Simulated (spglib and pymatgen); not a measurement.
**Lu₄B₃C₄: one structure**

Lu$_{4}$B$_{3}$C$_{4}$: triclinic, a = 3.3969 Å, b = 3.4816 Å, c = 11.7654 Å, α = 92.50°, β = 96.37°, γ = 90.09°.

Give the spacings of the planes (321) and (223) and the angle between them.

d(321) = 0.930 Å, d(223) = 1.119 Å, angle between normals 15.8°; both lie in the zone [4 -7 2].

Give the spacings of the planes (0 -1 3) and (3 -1 -2) and the angle between them.

d(0 -1 3) = 2.653 Å, d(3 -1 -2) = 1.073 Å, angle between normals 80.0°; both lie in the zone [593].

Compute d for (1 0 -1) and (2 -1 3) and their interplanar angle.

d(1 0 -1) = 3.344 Å, d(2 -1 3) = 1.381 Å, angle between normals 43.6°; both lie in the zone [-1 -5 -1].

Coordinates from mp-567908 of the Materials Project (computed, not measured). Worked out with spglib and pymatgen to 0.01 Å.
